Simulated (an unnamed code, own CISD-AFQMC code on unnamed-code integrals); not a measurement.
HN, SMILES `[NH]` (lower triplet) (charge 0, multiplicity 3). The linear singlet lies higher and needs more than one determinant, so no gap is given.

Cartesian coordinates (Å):
SMILES: [NH]
```xyz
2

N      0.5208     0.0000     0.0000
H     -0.5208     0.0000     0.0000
```
Charge 0, spin multiplicity 3.

Frozen-core energies in cc-pVTZ from the unnamed code at a geometry from B3LYP-D3(BJ)/def2-TZVP; the HF reference has <S^2> = 2.02 and the T1 diagnostic is 0.010.

```
level                                                                             energy (Ha)  difference from CCSDTQ (mHa)
--------------------------------------------------------------------------------  -----------  ----------------------------
HF                                                                                  -54.98108                        160.16
MP2                                                                                 -55.11789                         23.34
CCSD                                                                                -55.13689                          4.34
CCSD(T)                                                                             -55.14068                          0.55
CCSDT                                                                               -55.14113                          0.10
CCSDT(Q)                                                                            -55.14123                          0.00
phaseless AFQMC, CISD trial (own CISD-AFQMC code on the unnamed code integrals; ±0.12 mHa)    -55.14094                          0.29
CCSDTQ                                                                              -55.14123                          0.00
```
